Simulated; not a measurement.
Species: CCl₂F₂, charge 0, singlet. CCl2F2 (dichloro(difluoro)methane, SMILES FC(Cl)(F)Cl).
B3LYP-D3(BJ)/def2-TZVP minimum from the program:
```
C
F 1 1.3345
F 1 1.3345 2 107.93
Cl 1 1.7736 2 109.30 3 118.77
Cl 1 1.7736 2 109.30 3 -118.77
```
Charge 0, spin multiplicity 1.

Total energies in cc-pV(D+d)Z, 32 correlated electrons, 13 frozen orbitals. Open shells are spin-unrestricted; no spin-orbit coupling. Cores are frozen in correlated methods. No relativity.

```csv
method,program,energy (Eh),minus CCSDT(Q) (mEh)
HF,unnamed code,-1155.74320,836.01
MP2,unnamed code,-1156.52748,51.73
CCSD,unnamed code,-1156.55633,22.88
CCSD(T),unnamed code,-1156.57661,2.60
CCSDT(Q),unnamed code,-1156.57921,0.00
```

Rough core times of the program's runs on a shared machine: CCSD(T) under 20 s, CCSDT(Q) 20 min.
